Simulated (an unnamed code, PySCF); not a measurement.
Spin states of F2Mo (SMILES [F][Mo][F]), each relaxed with B3LYP-D3(BJ)/def2-TZVP.
State 1 (charge 0, multiplicity 5):
```xyz
3

Mo     0.3701     0.2377     0.1550
F     -0.4140     1.1949    -1.2629
F      0.0108    -1.3851     1.0376
```
State 2 (charge 0, multiplicity 3):
```xyz
3

Mo     0.16757     0.11990     0.06009
F     -0.32359     1.31357    -1.26968
F      0.12286    -1.38600     1.13927
```

Singlets are restricted, other states unrestricted; no spin–orbit coupling, no relativity up to Kr; see below for the cores. The largest T1 diagnostic is 0.026.

Programs: unnamed code (Gaussian orbitals); PySCF for the dispersion terms. Values without a source in brackets are computed. In def2 rows elements past Kr take small-core potentials, without spin–orbit coupling.

```
level                   energy of the multiplicity-3 state less that of the multiplicity-5 state (kcal/mol)
----------------------  -----------------------------------------------------------------------------------
SVWN5/def2-TZVPP                                                                                      14.43
BLYP/def2-TZVPP                                                                                       10.66
BLYP-D3(BJ)/def2-TZVPP                                                                                10.68
BLYP-D4/def2-TZVPP                                                                                    10.68
wB97X-V/def2-TZVPP                                                                                      ___
wB97M-V/def2-TZVPP                                                                                      ___
```

### Question
Some entries are withheld; supply them.

### Answer

- wB97X-V/def2-TZVPP, energy of the multiplicity-3 state less that of the multiplicity-5 state (kcal/mol): 12.45
- wB97M-V/def2-TZVPP, energy of the multiplicity-3 state less that of the multiplicity-5 state (kcal/mol): 15.76

Doubts at one or more of the structures used: a spin-contaminated determinant (SVWN5/def2-TZVPP, BLYP/def2-TZVPP, BLYP-D3(BJ)/def2-TZVPP, BLYP-D4/def2-TZVPP, wB97X-V/def2-TZVPP, wB97M-V/def2-TZVPP).

The unnamed code is a first-principles code.
